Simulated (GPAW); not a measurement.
Band structure of CsMgO3 (P1, 5 atoms in the cell).

```yaml
crystal:
  lattice:
    - [4.29240, 0.00000, 0.00000]
    - [0.00000, 4.29240, 0.00000]
    - [0.00000, 0.00000, 4.29240]
  atoms:
    - { symbol: Cs, position: [0.50072, 0.50144, 0.49837] }
    - { symbol: Mg, position: [0.00163, 0.99548, 0.99947] }
    - { symbol: O, position: [0.00516, 0.00314, 0.49955] }
    - { symbol: O, position: [0.49627, 0.99519, 0.99846] }
    - { symbol: O, position: [0.99622, 0.50474, 0.00415] }
```

Level of theory: PBEsol, GPAW PAW datasets PBEsol (made by gpaw-setup) (plane waves; GPAW 25.7.0).

Settings: mode = pw; ecut = 950 eV; xc = PBEsol; kpts = 5 5 5; mesh shift (steps) = 0 0 0; occupations.name = methfessel-paxton; occupations.width = 0.136 eV; occupations.order = 0; nbands = -13; convergence.density = 1e-05 e/electron; symmetry.symmorphic = false; symmetry.tolerance = 0.0005; maxiter = 150; bandpath_npoints = 40.

The starting cell comes from a database of computed structures (which also holds hypothetical and non-ambient phases and stackings), without a prior relaxation at this level. Its atoms were displaced at random from the sites of space group no. 221.

Levels in eV from the Fermi level, bands 15 to 22:
```csv
point,15,16,17,18,19,20,21,22
Γ,-0.41,-0.41,-0.41,0.36,0.37,0.37,6.73,7.32
X,-1.02,-0.78,-0.30,-0.29,-0.19,-0.19,8.65,8.89
M,-0.92,-0.91,-0.43,-0.05,-0.05,0.24,8.98,9.73
R,-0.28,-0.28,-0.28,0.27,0.27,0.27,8.14,8.14
```

Bands cross the Fermi level along this path, so the cell is metallic at this level.
